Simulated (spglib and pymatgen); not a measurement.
```cif
data_Ho32Te48
_chemical_formula_sum 'Ho32 Te48'
_space_group_name_H-M_alt 'Fddd :1'
_space_group_IT_number 70
_space_group_name_Hall 'F 2 2 -1d'
_cell_length_a 8.69582
_cell_length_b 12.26894
_cell_length_c 26.01699
_cell_angle_alpha 90.000
_cell_angle_beta 90.000
_cell_angle_gamma 90.000
loop_
_atom_site_label
_atom_site_type_symbol
_atom_site_symmetry_multiplicity
_atom_site_Wyckoff_symbol
_atom_site_fract_x
_atom_site_fract_y
_atom_site_fract_z
_atom_site_occupancy
Ho1 Ho 16 g 0.00000 0.00000 0.08309 1
Ho2 Ho 16 g 0.00000 0.00000 0.25070 1
Te1 Te 16 e 0.24965 0.00000 0.00000 1
Te2 Te 32 h 0.00230 0.24915 0.08252 1
```

Q: Describe the stacking of atomic layers parallel to (100) and the surface mesh of an ideal cut.

A: Surface mesh 12.269 Å × 14.382 Å, angle 115.2°, area 159.60 Å². The stacking repeats (up to a lateral shift) every 4.348 Å. Layers (atoms within 0.1 Å grouped), per mesh:

```
layer  height (Å)    atoms  gap to next (Å)
-----  ----------  -------  ---------------
1            0.02  Te6 Ho4             2.17
2            2.19  Te6 Ho4             2.17
```

Coordinates from mp-1189209 of the Materials Project (computed, not measured). (spglib and pymatgen; tolerance 0.01 Å.)
